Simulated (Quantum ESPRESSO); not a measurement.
```yaml
crystal:
  lattice:
    - [3.84141, 0.00000, 0.00000]
    - [0.00000, 3.86272, 0.00000]
    - [-1.81894, 0.00000, 6.52896]
  atoms:
    - { symbol: Ta, position: [0.64953, 0.00000, 0.79131] }
    - { symbol: Ta, position: [0.35047, 0.00000, 0.20869] }
    - { symbol: O, position: [0.66212, 0.50000, 0.79833] }
    - { symbol: O, position: [0.33788, 0.50000, 0.20167] }
    - { symbol: O, position: [0.18976, 0.00000, 0.87062] }
    - { symbol: O, position: [0.81024, 0.00000, 0.12938] }
    - { symbol: O, position: [0.50000, 0.00000, 0.50000] }
```
The geometry is a computed Materials Project entry, not a measured one. It is Ta2O5 in P2/m; whether this form has been observed was not checked. Stability against distortions was not tested. The run has no spin polarisation.

A lattice sum over point charges, one formal value an element (Ta +5, O -2), with no Sternheimer factor, costs far less than a self-consistent run. Taken along the main axis of each site's self-consistent tensor, it gives:

```json
[
 {"site": "Ta (atoms 1, 2)", "V along that axis, point charges (a.u.)": "-0.039"},
 {"site": "O1 (atoms 3, 4)", "V along that axis, point charges (a.u.)": "-0.178"},
 {"site": "O2 (atoms 5, 6)", "V along that axis, point charges (a.u.)": "-0.217"},
 {"site": "O3 (atom 7)", "V along that axis, point charges (a.u.)": "-0.202"}
]
```

Q: How do the values of PBE PAW (JTH datasets; density from pw.x of a modified build of Quantum ESPRESSO, gradients reconstructed from it by a script) compare?

A: 
| site | Vzz, PAW (a.u.) | PAW over point charges |
|---|---|---|
| Ta | -3.809 | 99 |
| O1 | -0.022 | 0.1 |
| O2 | -0.555 | 2.6 |
| O3 | -0.470 | 2.3 |
  Cores are frozen. Against all-electron runs on small test molecules, this scheme's |Vzz| missed by −2 to +6 % on O. Ta had no test against all-electron runs. Spin–orbit coupling is left out, a limit on Ta.
